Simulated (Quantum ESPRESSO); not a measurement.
Rb2InBiF6, space group Fm-3m (No. 225):

```
CELL_PARAMETERS angstrom
      0.00000     4.87586     4.87586
      4.87586     0.00000     4.87586
      4.87586     4.87586     0.00000
ATOMIC_POSITIONS crystal
  Rb 0.75000 0.75000 0.75000
  Rb 0.25000 0.25000 0.25000
  In 0.50000 0.50000 0.50000
  Bi 0.00000 0.00000 0.00000
  F  0.76625 0.23375 0.23375
  F  0.23375 0.76625 0.76625
  F  0.23375 0.76625 0.23375
  F  0.76625 0.23375 0.76625
  F  0.23375 0.23375 0.76625
  F  0.76625 0.76625 0.23375
```
The cell comes from the Materials Project (a computed structure). It is Rb2InBiF6 in Fm-3m; whether this form has been observed was not checked. Stability against distortions was not tested.

```tsv
site	Wyckoff letter	site symmetry
Rb	c	-43m
In	b	m-3m
Bi	a	m-3m
F	e	4mm
```

Cores are frozen. Against all-electron runs on small test molecules, this scheme's |Vzz| missed by −6 to +4 % (−29 % in KF) on F.

Task: Where does symmetry force the field gradient to vanish or to be axial, and what does PBE PAW (JTH datasets; density from pw.x of a modified build of Quantum ESPRESSO, gradients reconstructed from it by a script) give?

Result: 
```csv
site,by symmetry,Vzz (a.u.),η_Q
Rb,vanishes (cubic site),0,–
In,vanishes (cubic site),0,–
Bi,vanishes (cubic site),0,–
F,"axial, η = 0 (an axis of order 3 or more)",0.554,0.00
```
